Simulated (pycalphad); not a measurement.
An equivalent pycalphad script:

```python
from pycalphad import Database, equilibrium, calculate, variables as v
import numpy as np
db = Database('COST507.tdb')
comps = ['CU', 'Y', 'VA']
phases = ['BCC_A2', 'CU2Y_H', 'CU2Y_R', 'CU4Y', 'CU6Y', 'CU7Y2', 'CUY', 'FCC_A1', 'HCP_A3', 'LIQUID']
eq = equilibrium(db, comps, phases, {v.X('Y'): 0.5497, v.T: np.arange(2000, 499, -40), v.P: 101325, v.N: 1}, output=['HM', 'SM'])
```

CALPHAD calculation (pycalphad, COST 507 light-alloy database (1999)), 1 atm. The database dates from 1999; later assessments differ in places, in temperatures and in the compounds included. Amounts are mole fractions of atoms. Diffusion is slow at the low end, where real alloys seldom reach equilibrium.

Results at three of the temperatures:

```
T = 1400.00 K, P = 101325 Pa, N = 1 mol of atoms
G = -104558 J/mol, H = 24522 J/mol, S = 92.20 J/(mol K)  (SER reference)
chemical potentials (J/mol): Cu -109354, Y -100630
phase             fraction      x(Cu)       x(Y)
LIQUID              1.0000     0.4503     0.5497
```

```
T = 680.00 K, P = 101325 Pa, N = 1 mol of atoms
G = -50312 J/mol, H = -9790 J/mol, S = 59.59 J/(mol K)  (SER reference)
chemical potentials (J/mol): Cu -68904, Y -35081
phase             fraction      x(Cu)       x(Y)
CUY                 0.9006     0.5000     0.5000
HCP_A3              0.0994   3.57e-08     1.0000
```

```
T = 600.00 K, P = 101325 Pa, N = 1 mol of atoms
G = -45682 J/mol, H = -12029 J/mol, S = 56.09 J/(mol K)  (SER reference)
chemical potentials (J/mol): Cu -65011, Y -29848
phase             fraction      x(Cu)       x(Y)
CUY                 0.9006     0.5000     0.5000
HCP_A3              0.0994   6.85e-10     1.0000
```

Changes of the phase set, refined by bisection:

```
T (°C)  phases above  phases below
------  ------------  ------------
927.0         LIQUID  CUY + LIQUID
796.8   CUY + LIQUID  CUY + HCP_A3
```

Database names, with the compositions (at.%) that they take in these runs: CUY: Cu 50 Y 50. HCP_A3 is hcp.
